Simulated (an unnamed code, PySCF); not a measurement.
The pair A = C2H4 (SMILES C=C) (first 6 atoms), B = AsH3 (SMILES [AsH3]); geometry from B3LYP-D3(BJ)/def2-TZVP.
(charge 0, multiplicity 1):
```xyz
10

C      0.360     0.448     0.164
C     -0.469    -0.580     0.065
H      1.382     0.324     0.499
H      0.049     1.456    -0.082
H     -1.493    -0.458    -0.266
H     -0.157    -1.587     0.315
As     0.096    -0.396     3.750
H     -1.279    -0.900     3.327
H     -0.294     1.054     3.493
H     -0.318    -0.312     5.218
```

Correlated levels freeze the cores. Filled d and f shells under p-block atoms count as core. CBS: X⁻³ extrapolation of the correlation energy, Hartree–Fock from the larger set. MP2 and its Hartree–Fock in aug-cc-pVTZ are density fitted.

The values were computed with the unnamed code (Gaussian orbitals); PySCF for the dispersion terms. Values without a source in brackets are computed.

The monomers are drawn apart, rigid, along the line of their centres of mass. Counterpoise-corrected interaction energies (kcal/mol):

```
level                                                     R = 5.138 Å  R = 6.615 Å
--------------------------------------------------------  -----------  -----------
PBE/def2-TZVPPD                                               -0.1967      -0.0323
PBE-D3(BJ)/def2-TZVPPD                                        -0.4634      -0.0930
wB97M-V/def2-TZVPPD                                           -0.3685      -0.0816
MP2/CBS(aug-cc-pVDZ, aug-cc-pVTZ) + ΔCCSD(T)/aug-cc-pVDZ      -0.3721      -0.0835
```

R is the distance of the centres of mass. Find the local exponent m of E ∝ R⁻ᵐ between the two points.


m = ln(E₁/E₂)/ln(R₂/R₁): PBE/def2-TZVPPD 7.2; PBE-D3(BJ)/def2-TZVPPD 6.4; wB97M-V/def2-TZVPPD 6.0; MP2/CBS(aug-cc-pVDZ, aug-cc-pVTZ) + ΔCCSD(T)/aug-cc-pVDZ 5.9. For scale, two fixed dipoles give m = 3, dipole and quadrupole 4, quadrupoles 5, and dispersion or dipole-induced dipole 6 at long range; at these distances several terms mix, and what is left of overlap and damping shifts m, so it need not match one of them.

The unnamed code is an electronic-structure program.
